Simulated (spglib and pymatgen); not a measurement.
Space group P-62m (No. 189); a = 6.9939 Å, b = 6.9939 Å, c = 3.9883 Å, α = 90.00°, β = 90.00°, γ = 120.00°

| atom | site | symmetry | x | y | z |
|---|---|---|---|---|---|
| Dy | 3g | m2m | 0.5851 | 0.5851 | 0.5000 |
| Al | 3f | m2m | 0.2333 | 0.2333 | 0.0000 |
| Cu | 2c | -6.. | 0.3333 | 0.6667 | 0.0000 |
| Cu | 1b | -62m | 0.0000 | 0.0000 | 0.5000 |

Task: Decompose the zone-centre vibrations into irreducible representations and say which are IR or Raman active.

Result: Point group -6m2, 9 atoms in the primitive cell, 27 modes. Γ = 2A1' + 2A2' + 7E' + A1'' + 4A2'' + 2E''. Acoustic: E' + A2''. IR active: 6E' + 3A2''. Raman active: 2A1' + 6E' + 2E''. Silent: 2A2' + A1''. (Labels as in phonopy's character tables, standard setting.)

Task: Which tensor components does the point group allow?

Result: 
```
Property                                                                               Result
------------------------  -------------------------------------------------------------------
Point group                                                                              -6m2
Centre of inversion                                                                        no
Chiral (Sohncke) group                                                                     no
Spontaneous polarisation                                                            forbidden
Dielectric tensor                                       2 independent; non-zero ε11, ε22, ε33
Piezoelectric tensor                                    1 independent; non-zero d11, d12, d26
Elastic tensor            5 independent; non-zero C11, C12, C13, C22, C23, C33, C44, C55, C66
```

(Cartesian frame: a along x, b in the xy plane; Voigt indices.)

Structure: Materials Project mp-1078857, relaxed with DFT. (spglib and pymatgen; tolerance 0.01 Å.)
